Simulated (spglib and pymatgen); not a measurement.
Space group Pm-3m (No. 221); a = 3.4163 Å, b = 3.4163 Å, c = 3.4163 Å, α = 90.00°, β = 90.00°, γ = 90.00°

```csv
atom,site,symmetry,x,y,z
Y,1b,m-3m,0.5000,0.5000,0.5000
Ir,1a,m-3m,0.0000,0.0000,0.0000
```

In a 2×2×2 supercell of the conventional cell, repeated periodically, the Ir atom at (0.0000, 0.0000, 0.0000) of the first cell is removed; no atom relaxes.

Question: Which space group has the crystal after this change?

Answer: Cubic, point group m-3m (order 48, from 48), Pearson symbol cP15. Sites in one of the equivalent settings:

Space group Pm-3m (No. 221); a = b = c = 6.8327 Å, α = β = γ = 90.00°

```csv
atom,site,symmetry,x,y,z
Y,8g,.3m,0.2500,0.2500,0.2500
Ir,3d,4/mm.m,0.0000,0.0000,0.5000
Ir,3c,4/mm.m,0.0000,0.5000,0.5000
Ir,1b,m-3m,0.5000,0.5000,0.5000
```

The structure is the DFT-relaxed one (GGA, GGA+U or r2SCAN) of Materials Project entry mp-30746. (spglib and pymatgen; tolerance 0.01 Å.)
